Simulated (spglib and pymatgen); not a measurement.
A powder of La(CoB)4 is tetragonal.

Simulated powder pattern, Ag Kα, λ = 0.560885 Å (kinematic, ideal powder, no thermal factors, no anomalous dispersion; the 18 strongest lines at most, above 1 %, up to 2θ = 30°):

```csv
2θ (°),I/Imax (%)
9.08,15
9.66,38
10.68,8.3
12.85,13
13.27,100
14.38,74
15.45,16
17.70,17
18.52,27
20.39,10
20.66,13
21.94,11
22.41,16
23.28,12
24.41,22
25.51,8.8
25.87,10.0
26.09,9.9
```

Task: What lattice and cell parameters give these lines?

Result: Centring P, a = b = 7.086 Å, c = 3.772 Å, α = β = γ = 90.00°. Lines: 9.08° (200), 9.66° (101), 10.68° (111), 12.85° (220), 13.27° (211)+(121), 14.38° (130)+(310), 15.45° (221), 17.70° (102), 18.52° (231)+(321), 20.39° (420)+(240), 20.66° (411)+(141), 21.94° (302), 22.41° (132)+(312), 23.28° (150)+(510), 24.41° (341)+(501), 25.51° (142)+(412), 25.87° (440), 26.09° (521)+(251). The structure behind the pattern has space group P4₂/n, origin choice 1 (No. 86); the lines alone need not fix it.

The structure is the DFT-relaxed one (GGA, GGA+U or r2SCAN) of Materials Project entry mp-1189727. (spglib and pymatgen; tolerance 0.01 Å.)
